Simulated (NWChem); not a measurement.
```json
[
 {"": "A", "SMILES": "[BiH2][Br]", "formula": "BiH2Br", "geometry optimised at": "PBE0/def2-SVP"},
 {"": "B", "SMILES": "C1=C(F)CCO1", "formula": "C4H5FO", "geometry optimised at": "PBE-D3(BJ)/def2-SVP"},
 {"": "C", "SMILES": "COCCO", "formula": "C3H8O2", "geometry optimised at": "PBE0/def2-SVP"},
 {"": "D", "SMILES": "[PH2][AlH2]", "formula": "AlPH4", "geometry optimised at": "PBE0/def2-SVP"}
]
```

Question: Rank by vertical ionisation energy (ΔSCF), lowest first, as NWChem gives it at M06-2X/def2-SVP; def2 core potentials past Kr. Flexible species stand in one conformer each, which need not be the lowest.

Answer: B (8.57 eV), D (9.43 eV), A (9.82 eV), C (10.10 eV)
